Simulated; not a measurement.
## Al3In, from a guessed structure to a relaxed one

Starting from a made-up structure for Al3In, the aim is the relaxed cell, its shortest contacts and, where a second run follows, its electronic structure.

Main program and level: unnamed code; DFT, PBE, plane-wave PAW, files of the set soft_1, scalar-relativistic, no spin, cell and ions relaxed at zero pressure; PAW set soft_1.

## (1) The structure

The structure is orthorhombic, space group Pmm2 (No. 25). The conventional cell has a = 2.981 Å, b = 4.937 Å, c = 5.107 Å, α = 90.00°, β = 90.00°, γ = 90.00°. Nearest to In lie 10 Al at 2.89 to 3.05 Å and 2 In at 2.98 Å. Nearest to Al lie 10 Al at 2.96 to 3.01 Å and 2 In at 3.05 Å. Nearest to Al lie 8 Al at 2.96 to 3.00 Å and 4 In at 2.98 Å. Nearest to Al lie 4 In at 2.89 to 3.03 Å and 8 Al at 2.98 to 3.01 Å. Farther neighbours are not listed.

## (2) Relaxing cell and atoms

The guessed cell has no reason to be at equilibrium. It is relaxed with the atoms, within the space group of the guess.

Contents of input.yaml:

```yaml
crystal:
  lattice:
    - [2.981, 0.0, 0.0]
    - [0.0, 4.937, 0.0]
    - [0.0, 0.0, 5.107]
  atoms:
    - { symbol: In, position: [0.0, 0.5, 0.1777] }
    - { symbol: Al, position: [0.0, 0.0, 0.8276] }
    - { symbol: Al, position: [0.5, 0.0, 0.3278] }
    - { symbol: Al, position: [0.5, 0.5, 0.662] }
kpoints:
  mp_grid: { grid: [9, 6, 5] }
scf:
  occupations: { method: fermi_dirac, width: 0.05 }
hamiltonian:
  xc: pbe
  pseudopotentials: { kind: paw, paw: { folder: soft_1 } }
relax:
  f_tol: 0.015
  max_steps: 70
  cell: {}
output:
  forces: true
  stress: true
```

Run with:

```sh
$ dft run input.yaml --threads 4 --pin off --max-ram 8192MiB --backend cpu --events-out ev --progress --plain --runs-dir out
```

Numbers of over 12 decimals in the logs are rounded to 6 here.

Output:

```text
Engine: dft, aarch64-unknown-linux-gnu
Pseudopotentials: kind: paw
Pseudopotential: In, paw, valence charge 13, recommended cutoff 420 eV (normal), soft_1/In.paw
Pseudopotential: Al, paw, valence charge 3, recommended cutoff 420 eV (normal), soft_1/Al.paw
Functional definition: PBE
  parameter kappa = 0.804
  parameter beta = 0.066725
  exchange = pbe_x(kappa = kappa, mu = beta*pi^2/3)
  correlation = pbe_c(beta = beta)
Crystal: 4 atoms, lattice volume = 75.161 Å³
Basis set: ecut = 420 eV, 1449 PW (Γ), exchange–correlation on 40×72×72 points (8 copies of the dense FFT grid, shifted against one another)
Bands: 15, of which v1, the nominal top of the filled ones, is band 11 counted from 1 (10 counted from 0)
Symmetry: 4 space group operations
Space group: Pmm2 (ITA 25), of the structure as read, at distance tolerance 4.2e-5 Å
k-points: 60 of 270 (time reversal used)
Non-local potential: In, projectors of the file, l = 0: 2, l = 1: 2, l = 2: 2, l = 3: 1
Non-local potential: Al, projectors of the file, l = 0: 2, l = 1: 2, l = 2: 1
PAW form: soft (Blöchl's): semilocal exchange-correlation on the pseudo side does not see the compensation charge
PAW one-centre angular grid: In, 590 points (default); XC on 64 Gauss nodes
PAW one-centre angular grid: Al, 110 points (default); XC on 64 Gauss nodes
Initial density: superposition of atomic densities (chi_scale 0.1, normalization cell, long waves kept (reshape's long-wave potential 0.00 eV rms))
Initial wavefunctions: pseudopotential atomic-orbital guess
Functional: x = pbe(κ = 0.804, μ = 0.219515), c = pbe(β = 0.066725)
SCF iter   1: F=—  HF=-7209.971002 eV  |F-HF|=—  |Δ(HF+E_count)|=         —  Δρ=2.41e-2  dr2=8.52e-1  ethr=3.10e-3  ⟨swp⟩=6.6  Hψ=5566  notcnv=0
preconditioner: auto → Kerker (q_TF=auto, 2.223 Å⁻¹)  [metal: Δε(μ)=0.088 eV  Ē_g=10.762 eV  σ=0.050 eV  W_gap=0.41  n_scr=10 (ndim 8)  ℏωp=20.1 eV  f_vac=0.000  D(μ)=1.02/eV (n_scr^D=4)]
SCF iter   2: F=—  HF=-7209.782784 eV  |F-HF|=—  |Δ(HF+E_count)|=   1.88e-1  Δρ=1.50e-2  dr2=2.74e-1  ethr=3.10e-3  ⟨swp⟩=3.0  Hψ=1914  notcnv=0  defer=4
SCF iter   3: F=—  HF=-7209.703931 eV  |F-HF|=—  |Δ(HF+E_count)|=   7.89e-2  Δρ=3.69e-3  dr2=1.54e-2  ethr=1.25e-3  ⟨swp⟩=2.6  Hψ=1342  notcnv=0  defer=5
SCF iter   4: F=—  HF=-7209.698359 eV  |F-HF|=—  |Δ(HF+E_count)|=   5.57e-3  Δρ=5.30e-4  dr2=3.09e-4  ethr=6.99e-5  ⟨swp⟩=2.9  Hψ=1778  notcnv=0  defer=5
SCF iter   5: F=—  HF=-7209.698280 eV  |F-HF|=—  |Δ(HF+E_count)|=   7.83e-5  Δρ=8.48e-5  dr2=7.34e-6  ethr=1.41e-6  ⟨swp⟩=2.1  Hψ=1167  notcnv=0  defer=5
SCF iter   6: F=—  HF=-7209.698262 eV  |F-HF|=—  |Δ(HF+E_count)|=   1.80e-5  Δρ=1.10e-5  dr2=8.35e-8  ethr=4.55e-10  ⟨swp⟩=3.5  Hψ=3722  notcnv=0
SCF iter   7: F=-7209.698262 eV  HF=-7209.698262 eV  |F-HF|=9.64e-10  |Δ(HF+E_count)|=   7.69e-9  Δρ=2.16e-6  dr2=4.29e-9  ethr=3.80e-10  ⟨swp⟩=2.8  Hψ=3468  notcnv=0
SCF 1 converged in 7 iterations: F = -7209.698262 eV  dr2 = 4.29e-9
  greatest PAW one-centre occupation: 0.980 electrons in one spin orbital (limit 2), on the In atom at site 0 (counted from 0), in its partial waves of l = 2
relax step   1: F+E_penalty+E_count = -7209.69826238 eV  Δ(F+E_penalty+E_count) = +0.000e0 eV  max|allowed force component| = 4.291e-1 eV/Å  Δτ_max = 0.0000 Å  P = +2.297 GPa  Ω = 75.161 Å³  (7 SCF iters, dr2 threshold 1.00e-7 eV, accepted)
Crystal: 4 atoms, lattice volume = 78.798 Å³
Basis set: ecut = 420 eV, 1535 PW (Γ), exchange–correlation on 40×72×72 points (8 copies of the dense FFT grid, shifted against one another)
Initial density: handed on by an earlier stage of this run
Initial wavefunctions: those handed on with the density
iter 1 solved again at ethr=9.06e-5 eV; its pass at ethr=3.10e-3 eV (dr2=1.99e-2 eV) is discarded
SCF iter   1: F=—  HF=-7209.746987 eV  |F-HF|=—  |Δ(HF+E_count)|=         —  Δρ=4.04e-3  dr2=2.03e-2  ethr=9.06e-5  ⟨swp⟩=1.0  Hψ=6327  notcnv=0
preconditioner: auto → Kerker (q_TF=auto, 2.206 Å⁻¹)  [metal: Δε(μ)=0.030 eV  Ē_g=11.275 eV  σ=0.050 eV  W_gap=0.15  n_scr=10 (ndim 8)  ℏωp=19.6 eV  f_vac=0.000  D(μ)=1.32/eV (n_scr^D=8)]
SCF iter   2: F=—  HF=-7209.742819 eV  |F-HF|=—  |Δ(HF+E_count)|=   4.17e-3  Δρ=2.29e-3  dr2=7.26e-3  ethr=9.06e-5  ⟨swp⟩=1.0  Hψ=900  notcnv=0
SCF iter   3: F=—  HF=-7209.741012 eV  |F-HF|=—  |Δ(HF+E_count)|=   1.81e-3  Δρ=3.88e-4  dr2=1.67e-4  ethr=3.30e-5  ⟨swp⟩=2.5  Hψ=1459  notcnv=0
SCF iter   4: F=—  HF=-7209.740981 eV  |F-HF|=—  |Δ(HF+E_count)|=   3.14e-5  Δρ=8.36e-5  dr2=5.57e-6  ethr=7.59e-7  ⟨swp⟩=2.2  Hψ=1527  notcnv=0
SCF iter   5: F=—  HF=-7209.740981 eV  |F-HF|=—  |Δ(HF+E_count)|=   1.17e-7  Δρ=2.84e-5  dr2=7.12e-7  ethr=1.82e-9  ⟨swp⟩=4.6  Hψ=3220  notcnv=0
SCF iter   6: F=-7209.740981 eV  HF=-7209.740981 eV  |F-HF|=9.48e-9  |Δ(HF+E_count)|=   1.46e-8  Δρ=5.14e-6  dr2=2.57e-8  ethr=1.82e-9  ⟨swp⟩=4.0  Hψ=2821  notcnv=0
SCF 2 converged in 6 iterations: F = -7209.740981 eV  dr2 = 2.57e-8
  greatest PAW one-centre occupation: 0.981 electrons in one spin orbital (limit 2), on the In atom at site 0 (counted from 0), in its partial waves of l = 2
relax step   2: F+E_penalty+E_count = -7209.74098093 eV  Δ(F+E_penalty+E_count) = -4.272e-2 eV  max|allowed force component| = 2.686e-1 eV/Å  Δτ_max = 0.0815 Å  P = -0.622 GPa  Ω = 78.798 Å³  energy of the carried Pulay correction = -6.483e-4 eV  (6 SCF iters, dr2 threshold 4.00e-7 eV, accepted)
Crystal: 4 atoms, lattice volume = 78.027 Å³
Basis set: ecut = 420 eV, 1511 PW (Γ), exchange–correlation on 40×72×72 points (8 copies of the dense FFT grid, shifted against one another)
iter 1 solved again at ethr=1.55e-5 eV; its pass at ethr=3.10e-3 eV (dr2=3.41e-3 eV) is discarded
SCF iter   1: F=—  HF=-7209.756300 eV  |F-HF|=—  |Δ(HF+E_count)|=         —  Δρ=1.27e-3  dr2=3.50e-3  ethr=1.55e-5  ⟨swp⟩=1.8  Hψ=6132  notcnv=0
preconditioner: auto → Kerker (q_TF=auto, 2.209 Å⁻¹)  [metal: Δε(μ)=0.044 eV  Ē_g=11.238 eV  σ=0.050 eV  W_gap=0.21  n_scr=10 (ndim 8)  ℏωp=19.7 eV  f_vac=0.000  D(μ)=1.42/eV (n_scr^D=8)]
SCF iter   2: F=—  HF=-7209.755696 eV  |F-HF|=—  |Δ(HF+E_count)|=   6.03e-4  Δρ=7.40e-4  dr2=1.29e-3  ethr=1.55e-5  ⟨swp⟩=1.0  Hψ=902  notcnv=0
SCF iter   3: F=—  HF=-7209.755378 eV  |F-HF|=—  |Δ(HF+E_count)|=   3.19e-4  Δρ=1.13e-4  dr2=1.57e-5  ethr=5.85e-6  ⟨swp⟩=2.0  Hψ=1162  notcnv=0
SCF iter   4: F=—  HF=-7209.755376 eV  |F-HF|=—  |Δ(HF+E_count)|=   1.12e-6  Δρ=2.90e-5  dr2=5.76e-7  ethr=7.15e-8  ⟨swp⟩=2.1  Hψ=1529  notcnv=0
SCF iter   5: F=-7209.755376 eV  HF=-7209.755376 eV  |F-HF|=4.92e-9  |Δ(HF+E_count)|=   2.99e-9  Δρ=1.05e-5  dr2=8.00e-8  ethr=1.82e-9  ⟨swp⟩=4.0  Hψ=2824  notcnv=0
SCF 3 converged in 5 iterations: F = -7209.755376 eV  dr2 = 8.00e-8
relax step   3: F+E_penalty+E_count = -7209.75537642 eV  Δ(F+E_penalty+E_count) = -1.440e-2 eV  max|allowed force component| = 5.582e-2 eV/Å  Δτ_max = 0.0298 Å  P = -0.127 GPa  Ω = 78.027 Å³  energy of the carried Pulay correction = -5.133e-4 eV  (5 SCF iters, dr2 threshold 4.00e-7 eV, accepted)
[...]
relax step   4: F+E_penalty+E_count = -7209.75650392 eV  Δ(F+E_penalty+E_count) = -1.128e-3 eV  max|allowed force component| = 1.645e-2 eV/Å  Δτ_max = 0.0161 Å  P = +0.026 GPa  Ω = 77.852 Å³  energy of the carried Pulay correction = -4.826e-4 eV  (5 SCF iters, dr2 threshold 1.95e-7 eV, accepted)
[...]
relax step   5: F+E_penalty+E_count = -7209.75685279 eV  Δ(F+E_penalty+E_count) = -3.489e-4 eV  max|allowed force component| = 1.092e-2 eV/Å  Δτ_max = 0.0131 Å  P = +0.034 GPa  Ω = 77.874 Å³  energy of the carried Pulay correction = -4.865e-4 eV  (5 SCF iters, dr2 threshold 5.61e-8 eV, accepted)
[...]
relax step   6: F+E_penalty+E_count = -7209.75739173 eV  Δ(F+E_penalty+E_count) = -5.389e-4 eV  max|allowed force component| = 1.091e-2 eV/Å  Δτ_max = 0.0000 Å  P = +0.040 GPa  Ω = 77.874 Å³  stress off target by 5.47e-2 GPa  SCF on the basis re-selected at this cell (its energy is not comparable with the rows above)  (5 SCF iters)
[...]
relax step   7: F+E_penalty+E_count = -7209.75740589 eV  Δ(F+E_penalty+E_count) = -1.415e-5 eV  max|allowed force component| = 1.103e-3 eV/Å  Δτ_max = 0.0027 Å  P = +0.002 GPa  Ω = 77.927 Å³  energy of the carried Pulay correction = -9.450e-6 eV  (4 SCF iters, dr2 threshold 7.48e-9 eV, accepted)
iter 1 solved again at ethr=3.13e-7 eV; its pass at ethr=3.10e-3 eV (dr2=6.89e-5 eV) is discarded
SCF iter   1: F=—  HF=-7209.757422 eV  |F-HF|=—  |Δ(HF+E_count)|=         —  Δρ=2.93e-6  dr2=6.06e-9  ethr=3.13e-7  ⟨swp⟩=2.7  Hψ=7893  notcnv=0
eigensolver tolerance schedule: the retry pair's looser diagonalisation over-reported the residual by 11365.04 of it (diagonalisation noise at an unbounded share of the residual, at the tolerance the schedule requests for it); recorded, not acted on — ethr = c·dr2/N_el stays at c = 1.0e-1
preconditioner: auto → Kerker (q_TF=auto, 2.210 Å⁻¹)  [metal: Δε(μ)=0.026 eV  Ē_g=11.256 eV  σ=0.050 eV  W_gap=0.13  n_scr=10 (ndim 8)  ℏωp=19.7 eV  f_vac=0.000  D(μ)=1.33/eV (n_scr^D=8)]
SCF iter   2: F=—  HF=-7209.757412 eV  |F-HF|=—  |Δ(HF+E_count)|=   1.01e-5  Δρ=1.29e-6  dr2=1.18e-9  ethr=2.76e-11  ⟨swp⟩=3.6  Hψ=2234  notcnv=0
SCF iter   3: F=—  HF=-7209.757412 eV  |F-HF|=—  |Δ(HF+E_count)|=  2.66e-10  Δρ=7.20e-7  dr2=4.04e-10  ethr=5.37e-12  ⟨swp⟩=1.0  Hψ=913  notcnv=0
SCF iter   4: F=-7209.757412 eV  HF=-7209.757412 eV  |F-HF|=1.82e-12  |Δ(HF+E_count)|=  5.82e-11  Δρ=8.44e-8  dr2=6.75e-12  ethr=1.00e-12  ⟨swp⟩=3.0  Hψ=3631  notcnv=0
SCF 8 converged in 4 iterations: F = -7209.757412 eV  dr2 = 6.75e-12
relax step   8: F+E_penalty+E_count = -7209.75741233 eV  Δ(F+E_penalty+E_count) = -6.439e-6 eV  max|allowed force component| = 1.093e-3 eV/Å  Δτ_max = 0.0000 Å  P = +0.002 GPa  Ω = 77.927 Å³  stress off target by 7.60e-3 GPa  SCF on the basis re-selected at this cell (its energy is not comparable with the rows above)  (4 SCF iters)
basis re-selected at this cell: Δ(F+E_penalty+E_count) = -6.439e-6 eV, ΔP = +0.000 GPa vs the last step (what re-selecting the basis moved, of the pressure what is left beyond the Pulay correction that the steps carried, after the strain that the cell walked since its last selection, with what the two solves' SCF thresholds leave and, on support functions, any second-order correction that the steps lacked; it is no m [...]
SCF converged after 4 iterations
Free energy (F): -7209.757412 eV
Harris-Foulkes:  -7209.757412 eV  (|F-HF|=1.82e-12)
Internal energy: -7209.746435 eV  (E = F + TS)
E sigma→0 (E₀):  -7209.751924 eV
Entropy (-TS):   -0.010977 eV (-2.744 meV/atom)
Fermi energy:    8.524734 eV
--- Per-component energies (eV) ---
  E_band       = -8.900730
  E_kinetic    = 281.919967
  E_local      = -1410.728171  (includes V_loc(G=0)·N_el)
  E_nonlocal   = 356.789175
  E_hartree    = 612.024241
  E_xc         = -255.033929
  E_vxc        = -175.545269  (∫ρ·V_xc dr)
  E_paw        = -5615.823869  (= ΣΔE_a)
  E_vpaw       = -285.385025  (= ΣTr[D̂ρ^β])
  E_aug_tail   = 0.000141  (compensation charges beyond the density's cutoff)
  E_ewald      = -1178.893990
  E_smearing   = -0.010977  (= −TS)
  E_closure    = 0.000000  (closes the sum)
  Σ components = -7209.757412   (vs F -7209.757412, Δ=0.00e0)
--- Forces (eV/Å), atoms counted from 1 ---
  atom   1  In     0.00000000     0.00000000    -0.00109290
  atom   2  Al     0.00000000     0.00000000     0.00063982
  atom   3  Al     0.00000000     0.00000000    -0.00030308
  atom   4  Al     0.00000000     0.00000000     0.00075579
  max |Σ_I F_I| component: 3.84e-7 eV/Å
--- Stress (GPa, compression-positive) ---
        0.006938       0.000000       0.000000
        0.000000       0.006477       0.000000
        0.000000       0.000000      -0.007597
  P = ⅓ Tr σ = 0.0019 GPa (0.019 kbar)
--- Relaxed structure (6 steps of the walk, 6 accepted, 2 SCFs on fresh bases) ---
  F+E_penalty+E_count = -7209.75741233 eV   max|allowed force component| = 1.093e-3 eV/Å   (the final SCF, on the basis selected at the relaxed cell)
  cell:  # Å, volume = 77.9275 Å³
    - [3.028587, 0.0, 0.0]
    - [0.0, 4.969754, 0.0]
    - [0.0, 0.0, 5.177448]
  atoms:
    - { symbol: In, position: [0.0, 0.500000, 0.162580] }
    - { symbol: Al, position: [0.0, 0.0, 0.818885] }
    - { symbol: Al, position: [0.500000, 0.0, 0.349558] }
    - { symbol: Al, position: [0.500000, 0.500000, 0.664077] }
```

Elapsed: 21 s, on 4 threads of Arm Neoverse N1, shared host; peak memory 0.42 GiB.

Step by step:

| step | energy less that of the first step (eV) | largest force component (eV/Å) | pressure (GPa) | volume (Å³) |
| --- | --- | --- | --- | --- |
| 1 | 0.0000 | 0.4291 | 2.30 | 75.16 |
| 2 | -0.0427 | 0.2686 | -0.62 | 78.80 |
| 3 | -0.0571 | 0.0558 | -0.13 | 78.03 |
| 4 | -0.0582 | 0.0164 | 0.03 | 77.85 |
| 5 | -0.0586 | 0.0109 | 0.03 | 77.87 |
| 6* | -0.0591 | 0.0109 | 0.04 | 77.87 |
| 7 | -0.0591 | 0.0011 | 0.00 | 77.93 |
| 8* | -0.0592 | 0.0011 | 0.00 | 77.93 |

Relaxation steps marked * repeat the geometry before them on a plane-wave basis chosen anew for their cell, so energy and pressure can jump there.

Forces are held to the 4 operations that the run works with; a distortion that breaks them can't arise in this run.

| conventional cell, symmetrised | before | after | change |
| --- | --- | --- | --- |
| a (Å) | 2.981 | 3.029 | +1.6 % |
| b (Å) | 4.937 | 4.970 | +0.7 % |
| c (Å) | 5.107 | 5.177 | +1.4 % |
| volume (Å³/atom) | 18.79 | 19.48 | +3.7 % |

The atoms that moved most (Å, as changes of fractional coordinates times the final cell):

| atom | dx | dy | dz | length |
| --- | --- | --- | --- | --- |
| Al3 | 0.000 | 0.000 | 0.113 | 0.113 |
| In1 | 0.000 | 0.000 | -0.078 | 0.078 |
| Al2 | 0.000 | 0.000 | -0.045 | 0.045 |
| Al4 | 0.000 | 0.000 | 0.011 | 0.011 |

The relaxed structure:

```cif
data_structure
_symmetry_space_group_name_H-M 'P 1'
_symmetry_Int_Tables_number 1
_cell_length_a 3.0286
_cell_length_b 4.9698
_cell_length_c 5.1774
_cell_angle_alpha 90.000
_cell_angle_beta 90.000
_cell_angle_gamma 90.000
_cell_volume 77.93
loop_
_atom_site_label
_atom_site_type_symbol
_atom_site_fract_x
_atom_site_fract_y
_atom_site_fract_z
_atom_site_occupancy
In1 In 0.00000 0.50000 0.16258 1
Al2 Al 0.00000 0.00000 0.81888 1
Al3 Al 0.50000 0.00000 0.34956 1
Al4 Al 0.50000 0.50000 0.66408 1
```

This step gave:

| Item | Value |
| --- | --- |
| free energy | -7209.7574 eV |
| energy at zero smearing | -7209.7519 eV |
| smearing term TS | 0.01098 eV |
| Fermi energy | 8.525 eV |
| electrons | 22 |
| symmetry operations | 4 |
| pressure | 0.001939 GPa |

Shortest distances by pair of elements, guess and relaxed (not always the same contact):

| pair | guess (Å) | relaxed (Å) |
| --- | --- | --- |
| Al–Al | 2.956 | 2.863 |
| Al–In | 2.888 | 2.992 |
| In–In | 2.981 | 3.029 |

The relaxation ends with a largest force component of 0.0011 eV/Å and a pressure of 0.00 GPa.

## (3) What came out

```yaml
space_group_relaxed: Pmm2
conventional_cell: a = 3.029, b = 4.970, c = 5.177 Å; α = 90.0°, β = 90.0°, γ = 90.0°
volume_per_atom: 19.48 Å³ (guess 18.79)
```

Al3In relaxes to Pmm2 with a = 3.029, b = 4.970 and c = 5.177 Å. The guessed volume was 4 % too small. The space group Pmm2 was held in the relaxation, so the end point is a stationary structure within it and may be a saddle against distortions or other arrangements. Mesh and cutoff weren't tested. No dispersion term is used, so weakly bound directions may come out too long. Nothing here tests whether the compound is stable against decomposition.

[Logs are printed without paths, hosts, clocks, repeated set-up lines and the standing remarks that a program may print on its own settings, such as how far it seeks lower states.]

[Hosts, paths, dates, database ids (printed as entryN), source tags and the programs' standing remarks are cut or masked in the printed files.]
